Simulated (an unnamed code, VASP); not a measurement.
**Cross-check of Ta2NO2 (Ta2NO2 MXene bilayer, AB) between VASP and the unnamed code**

Aim: how closely do two programs agree when they are given the same cell, functional and k mesh? The structure shown is the end of the unnamed-code relaxation below.

Program: the unnamed code. Level of theory: plane waves, with VASP 6.6.1 beside it; PBE with D4. Results are calculated unless marked as measured.

## Step 1: The starting structure

The cell holds 10 atoms: 4 O, 4 Ta and 2 N. Its edges and angles: a = 3.121 Å, b = 3.121 Å, c = 56.443 Å, α = 90.0°, β = 90.0°, γ = 120.0°. Vacuum lies along c.

## Step 2: unnamed code: relaxation, PBE with D4

The unnamed code runs on its default PAW (the set named soft_2) files.

This run makes the geometry at which the two programs are then compared.

input.yaml

```yaml
crystal:
  lattice:
    - [3.15458, 0.0, 0.0]
    - [-1.57729, 2.7319464183, 0.0]
    - [0.0, 0.0, 56.4433775456]
  atoms:
    - { symbol: O, position: [0.3333333333, 0.6666666667, 0.3871136163] }
    - { symbol: Ta, position: [0.6666666667, 0.3333333333, 0.4086596544], spin: 1.0 }
    - { symbol: "N", position: [0.0, 0.0, 0.4307120772] }
    - { symbol: Ta, position: [0.3333333333, 0.6666666667, 0.4527645], spin: 1.0 }
    - { symbol: O, position: [0.6666666667, 0.3333333333, 0.4743105381] }
    - { symbol: O, position: [0.6666666667, 0.3333333333, 0.5256894619] }
    - { symbol: Ta, position: [0.0, 0.0, 0.5472355], spin: -1.0 }
    - { symbol: "N", position: [0.3333333333, 0.6666666667, 0.5692879228] }
    - { symbol: Ta, position: [0.6666666667, 0.3333333333, 0.5913403456], spin: -1.0 }
    - { symbol: O, position: [0.0, 0.0, 0.6128863837] }
  periodic: [true, true, false]
magnetization:
  spin_polarized: true
kpoints:
  mp_grid: { grid: [12, 12, 1] }
hamiltonian:
  xc: pbe
  dispersion: d4
scf:
  occupations: { method: fermi_dirac, width: 0.05 }
  convergence: { dr2_threshold: 1.0e-09 }
relax:
  f_tol: 0.004
  max_steps: 90
  cell: {}
output:
  write_potential: true
  write_density: true
  volumetric_format: npy
```

Started as:

```console
dft run input.yaml --threads 4 --pin off --max-ram 12288MiB --backend cpu --events-out ev --progress --plain --runs-dir out
```

Numbers of over 12 decimals in the logs are rounded to 6 here.

The program printed:

```text
Warning: relax.cell: scf.convergence.dr2_threshold = 1e-9 eV is looser than the 1.93325916721e-10 eV advised for a relaxation that steers and ends on the stress (1e-10 eV for each atom of the cell: 10, times the square of relax.cell.stress_2d_tol = 0.05 N/m over 22.7 Å (the atoms' height at the walk's start and 5 Å past either face), 2.198e-2 GPa, over a crystal's default 0.05). What an SCF threshold leaves in a stress goes as its square root, and in the free energy as the threshold itself, and one threshold admits the most on a small cell: [figures from the program's tests cut] Set scf.convergence.dr2_threshold to 1.93325916721e-10 eV or tighter. [rest of the remark cut]
Engine: dft, x86_64-unknown-linux-gnu
Pseudopotentials: kind: paw
Pseudopotential: O, paw, valence charge 6, recommended cutoff 420 eV (normal), O.paw
Pseudopotential: Ta, paw, valence charge 13, recommended cutoff 420 eV (normal), Ta.paw
Pseudopotential: N, paw, valence charge 5, recommended cutoff 420 eV (normal), N.paw
Functional definition: PBE
  parameter kappa = 0.804
  parameter beta = 0.066725
  exchange = pbe_x(kappa = kappa, mu = beta*pi^2/3)
  correlation = pbe_c(beta = beta)
Crystal: 10 atoms, lattice volume = 486.437 Å³
Basis set: ecut = 420 eV, 9405 PW (Γ), exchange–correlation on 48×48×768 points (8 copies of the dense FFT grid, shifted against one another)
Bands: 55, of which v1, the nominal top of the filled ones, is band 43 counted from 1 (42 counted from 0)
Symmetry: 6 space group operations
Space group: P3m1 (ITA 156), of the structure as read, at distance tolerance 7.9e-5 Å
Magnetic group: BNS 164.87 (UNI 1317), of the structure as read, at distance tolerance 7.9e-5 Å
k-points: 19 of 144 (time reversal used)
Non-local potential: O, projectors of the file, l = 0: 2, l = 1: 2, l = 2: 1
Non-local potential: Ta, projectors of the file, l = 0: 3, l = 1: 2, l = 2: 2, l = 3: 1
Non-local potential: N, projectors of the file, l = 0: 2, l = 1: 2, l = 2: 1
PAW form: soft (Blöchl's): semilocal exchange-correlation on the pseudo side does not see the compensation charge
PAW one-centre angular grid: O, 110 points (default); XC on 64 Gauss nodes
PAW one-centre angular grid: Ta, 590 points (default); XC on 64 Gauss nodes
PAW one-centre angular grid: N, 110 points (default); XC on 64 Gauss nodes
Initial density: superposition of atomic densities (neutral atoms: chi_scale 0, normalization atom)
Starting moments: Σ|m| = 4 μB on 4 of 10 sites
Starting magnetic order: antiferromagnet; an inversion exchanges its spin sublattices: spin-degenerate at every k-point
Initial wavefunctions: pseudopotential atomic-orbital guess
Functional: x = pbe(κ = 0.804, μ = 0.219515), c = pbe(β = 0.066725)
SCF iter   1: F=—  HF=-42784.270571 eV  |F-HF|=—  |Δ(HF+E_count)|=         —  Δρ=4.03e-2 (↑4.03e-2 ↓4.03e-2)  dr2=3.77e1  dr2_m=3.18e-1  M=-0.000 μB ∫|m|=1.440 μB  β_m=0.30  ethr=3.10e-3  ⟨swp⟩=11.1  Hψ=13703  notcnv=0  defer=35
Mixer restart at iter 1: flushing history
preconditioner: auto → LDOS  [metal: Δε(μ)=0.028 eV  Ē_g=11.715 eV  σ=0.050 eV  W_gap=0.14  n_scr=36 (ndim 8)  ℏωp=12.4 eV  f_vac=0.721  D(μ)=2.96/eV (n_scr^D=18)]
spin=Collinear: LDOS preconditioning applied to the charge; magnetization (m = ρ↑ − ρ↓) channel mixes plain (no charge-response kernel on spin).
SCF iter   2: F=—  HF=-42777.437406 eV  |F-HF|=—  |Δ(HF+E_count)|=    6.83e0  Δρ=1.95e-2 (↑1.95e-2 ↓1.95e-2)  dr2=8.89e0  dr2_m=1.98e-1  M=0.000 μB ∫|m|=1.164 μB  β_m=0.44  ethr=3.10e-3  ⟨swp⟩=5.5  Hψ=6017  notcnv=0  defer=110
SCF iter   3: F=—  HF=-42775.705140 eV  |F-HF|=—  |Δ(HF+E_count)|=    1.73e0  Δρ=6.32e-3 (↑6.30e-3 ↓6.32e-3)  dr2=3.04e-1  dr2_m=5.03e-2  M=-0.000 μB ∫|m|=0.722 μB  β_m=0.59  ethr=3.10e-3  ⟨swp⟩=5.7  Hψ=5895  notcnv=0  defer=106
SCF iter   4: F=—  HF=-42775.864562 eV  |F-HF|=—  |Δ(HF+E_count)|=   1.59e-1  Δρ=1.87e-3 (↑1.87e-3 ↓1.86e-3)  dr2=3.35e-2  dr2_m=8.94e-3  M=0.000 μB ∫|m|=0.370 μB  β_m=0.64  ethr=3.53e-4  ⟨swp⟩=4.0  Hψ=5260  notcnv=0  defer=106
SCF iter   5: F=—  HF=-42775.901563 eV  |F-HF|=—  |Δ(HF+E_count)|=         —  Δρ=1.07e-3 (↑1.06e-3 ↓1.07e-3)  dr2=9.38e-4  dr2_m=4.78e-3  M=0.000 μB ∫|m|=0.126 μB  β_m=0.64  ethr=3.90e-5  ⟨swp⟩=3.4  Hψ=4821  notcnv=0  defer=108
[...]
basis re-selected at this cell: Δ(F+E_penalty+E_count) = +3.560e-4 eV, ΔP = -0.004 N/m vs the last step (what re-selecting the basis moved, of the pressure what is left beyond the Pulay correction that the steps carried, after the strain that the cell walked since its last selection, with what the two solves' SCF thresholds leave and, on support functions, any second-order correction that the steps lacked; it is no m [...]
WARN: The output density's exchange-correlation potential varies sharply where the density is thin. Do not read a vacuum level from v_tot or v_xc, or from such a field of the output density. On a cell that repeats whose density bears no net charge and no dipole along the vacuum's axis use v_es (v_loc + v_h of the components); under efield.dipole_correction with no amplitude use v_es + v_field, which holds any externa [...]
SCF converged after 5 iterations
Magnetization: -0.0000 μB (43.0000 up, 43.0000 down)
Absolute magnetization: 0.0000 μB (∫|ρ↑−ρ↓|, with the PAW one-centre terms)
Spin contamination: 0.0000 ħ² per cell (⟨S²⟩ above its minimum at these occupations)
Per-site moments (μB) at R_I (Å): [(-2.0483112251448368e-9, 0.867478), (6.567142403173657e-9, 0.867478), (-3.931412383089829e-9, 0.890846), (1.4482901406207457e-9, 0.867139), (8.772052614332152e-9, 0.867139), (-9.548854854256978e-9, 0.867139), (-1.7905891883433016e-9, 0.867139), (4.701106464436727e-9, 0.890846), (-8.580679447768082e-9, 0.867478), (1.111923609616986e-9, 0.867478)]
Free energy (F): -42776.901876 eV
Harris-Foulkes:  -42776.901876 eV  (|F-HF|=5.09e-10)
Internal energy: -42776.871077 eV  (E = F + TS)
E sigma→0 (E₀):  -42776.886476 eV
Entropy (-TS):   -0.030799 eV (-3.080 meV/atom)
Fermi energy:    -5.212183 eV
--- Per-component energies (eV) ---
  E_band       = -2329.857878
  E_kinetic    = 2434.699918
  E_local      = -748731.939683  (includes V_loc(G=0)·N_el)
  E_nonlocal   = 340.246699
  E_hartree    = 372805.551700
  E_xc         = -1292.430637
  E_vxc        = -1350.027975  (∫ρ·V_xc dr)
  E_paw        = -34474.001992  (= ΣΔE_a)
  E_vpaw       = -633.954566  (= ΣTr[D̂ρ^β])
  E_aug_tail   = 0.010703  (compensation charges beyond the density's cutoff)
  E_ewald      = 366142.985581
  E_disp       = -1.993364  (pairwise vdW)
  E_smearing   = -0.030799  (= −TS)
  E_closure    = 0.000000  (closes the sum)
  Σ components = -42776.901876   (vs F -42776.901876, Δ=0.00e0)
--- Forces (eV/Å), atoms counted from 1 ---
  atom   1  O      0.00000000     0.00000000    -0.00008713
  atom   2  Ta    -0.00000000     0.00000000    -0.00005965
  atom   3  N      0.00000000    -0.00000000     0.00123806
  atom   4  Ta    -0.00000000    -0.00000000    -0.00113238
  atom   5  O      0.00000000    -0.00000000     0.00005116
  atom   6  O      0.00000000     0.00000000    -0.00005120
  atom   7  Ta    -0.00000000     0.00000000     0.00113399
  atom   8  N     -0.00000000    -0.00000000    -0.00123832
  atom   9  Ta     0.00000000    -0.00000000     0.00005878
  atom  10  O     -0.00000000    -0.00000000     0.00008623
  max |Σ_I F_I| component: 4.56e-7 eV/Å
--- 2D stress c σ (N/m, compression-positive) ---
       -0.006177       0.000000       0.000000
        0.000000      -0.006177      -0.000000
        0.000000      -0.000000      -0.000000
  P = ½ c Tr σ = -0.0062 N/m
--- Band table (eV; the first three rows and the last of 38) ---
  k-point 0 ↑: bands = [... 39 lower, -9.0867, -6.4931, -6.4931, -6.4926, -6.4926, -5.6415, -5.6100, -3.8427, ... 8 higher]
  k-point 1 ↑: bands = [... 39 lower, -8.9468, -6.4867, -6.4711, -6.1989, -6.1964, -5.6016, -5.5716, -3.7543, ... 8 higher]
  k-point 2 ↑: bands = [... 39 lower, -8.9129, -6.8038, -6.7590, -5.5950, -5.5911, -5.2413, -5.2049, -3.5841, ... 8 higher]
  k-point 18 ↓: bands = [... 39 lower, -9.9264, -5.1803, -5.1731, -5.1731, -5.1508, -5.1508, -5.1116, -2.7425, ... 8 higher]
  the weakly bound empty levels are not read free of the cell's end (no_gap_told)
--- Relaxed structure (7 steps of the walk, 7 accepted, 2 SCFs on fresh bases) ---
  F+E_penalty+E_count = -42776.90187581 eV   max|allowed force component| = 1.238e-3 eV/Å   (the final SCF, on the basis selected at the relaxed cell)
  cell:  # Å, volume = 476.1678 Å³
    - [3.121104, 0.0, 0]
    - [-1.560552, 2.702955, 0]
    - [0, 0, 56.4433775456]
  atoms:
    - { symbol: O, position: [0.333333, 0.666667, 0.392293] }
    - { symbol: Ta, position: [0.666667, 0.333333, 0.411501] }
    - { symbol: N, position: [-1.776356839519804e-17, -2.220446049258391e-17, 0.432590] }
    - { symbol: Ta, position: [0.333333, 0.666667, 0.453680] }
    - { symbol: O, position: [0.666667, 0.333333, 0.472860] }
    - { symbol: O, position: [0.666667, 0.333333, 0.527140] }
    - { symbol: Ta, position: [-1.776356839519804e-17, -2.220446049258391e-17, 0.546320] }
    - { symbol: N, position: [0.333333, 0.666667, 0.567410] }
    - { symbol: Ta, position: [0.666667, 0.333333, 0.588499] }
    - { symbol: O, position: [-1.776356839519804e-17, -2.220446049258391e-17, 0.607707] }
```

It took 6.9 min on 4 threads of Intel Xeon Platinum 8259CL at 2.50GHz (Skylake/Cascade Lake), shared host; peak memory 1.6 GiB.

The column dr2 measures how far the density is from self-consistency, as an energy; F and HF (Harris–Foulkes) agree once it is small.

(Continued in part 2 of 2.)

[Lines on the potential files, build, host, timing and source positions are cut from VASP's logs without a mark.]

[Logs are printed without paths, hosts, clocks, repeated set-up lines and the standing remarks that a program may print on its own settings, such as how far it seeks lower states.]

[Hosts, paths, dates, database ids (printed as entryN), source tags and the programs' standing remarks are cut or masked in the printed files.]

[VASP runs that did not converge can be left out without a line of their own.]
